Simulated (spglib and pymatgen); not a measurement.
Space group I4/mmm (No. 139); a = b = 4.087 Å, c = 9.900 Å, α = β = γ = 90.00°

| atom | site | symmetry | x | y | z |
|---|---|---|---|---|---|
| Ho | 2a | 4/mmm | 0.0000 | 0.0000 | 0.0000 |
| P | 4e | 4mm | 0.0000 | 0.0000 | 0.3894 |
| Pd | 4d | -4m2 | 0.0000 | 0.5000 | 0.2500 |

List all atoms of the conventional cell.

10 atoms, in fractional coordinates:

```json
[
 {"atom": "Ho", "x": "0.0000", "y": "0.0000", "z": "0.0000"},
 {"atom": "Ho", "x": "0.5000", "y": "0.5000", "z": "0.5000"},
 {"atom": "P", "x": "0.0000", "y": "0.0000", "z": "0.3894"},
 {"atom": "P", "x": "0.0000", "y": "0.0000", "z": "0.6106"},
 {"atom": "P", "x": "0.5000", "y": "0.5000", "z": "0.1106"},
 {"atom": "P", "x": "0.5000", "y": "0.5000", "z": "0.8894"},
 {"atom": "Pd", "x": "0.0000", "y": "0.5000", "z": "0.2500"},
 {"atom": "Pd", "x": "0.0000", "y": "0.5000", "z": "0.7500"},
 {"atom": "Pd", "x": "0.5000", "y": "0.0000", "z": "0.2500"},
 {"atom": "Pd", "x": "0.5000", "y": "0.0000", "z": "0.7500"}
]
```

The structure is the DFT-relaxed one (GGA, GGA+U or r2SCAN) of Materials Project entry mp-1207099. Worked out with spglib and pymatgen to 0.01 Å.
